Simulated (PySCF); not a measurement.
Gas-phase reaction: SnI4 + H2 → SnI2 + 2 HI

Energies from PySCF (xtb for GFN2), thermal terms from the rigid-rotor harmonic-oscillator model, ideal gas at 1 bar. † marks an energy on the PBE0/def2-TZVP geometry and frequencies; other levels use their own. MP2 freezes the core. All species are closed-shell singlets. B3LYP is the form with VWN-RPA correlation. I, Sn: scalar-relativistic def2 core potential, no spin-orbit coupling. MP2 isn't extrapolated to the basis-set limit; its ΔH°(298 K) is 170.3 kJ in def2-SVP and 175.2 kJ in def2-TZVPP. The harmonic model lacks anharmonicity and excited electronic states, which grow with temperature; levels with a mode under 35 cm⁻¹ are left out. Soft modes under 120 cm⁻¹ make the harmonic entropy rough for SnI4, SnI2.

| level | ΔE electronic, kJ | ΔH°(298 K), kJ | ΔS°(298 K), J/K | ΔG°(800 K), kJ |
|---|---|---|---|---|
| B3LYP/def2-TZVP† | 115 | 110 | 180 | -29 |
| BLYP/def2-TZVP† | 95 | 90 | 180 | -48 |
| GFN2-xTB | -11 | -12 | 170 | -142 |
| M06-2X/def2-TZVP† | 183 | 178 | 180 | 40 |
| MP2/def2-TZVPP† | 180 | 175 | 180 | 37 |
| PBE/def2-TZVP† | 132 | 127 | 180 | -11 |
| PBE0/def2-QZVP† | 149 | 144 | 180 | 6 |
| PBE0/def2-SVP† | 138 | 133 | 180 | -5 |
| PBE0/def2-TZVP | 149 | 144 | 180 | 6 |
| r2SCAN/def2-TZVP† | 162 | 157 | 180 | 18 |
| ωB97X-V/def2-TZVP† | 169 | 164 | 180 | 26 |
ΔH° is lowest at GFN2-xTB and highest at M06-2X/def2-TZVP†. No reference value is set beside these.
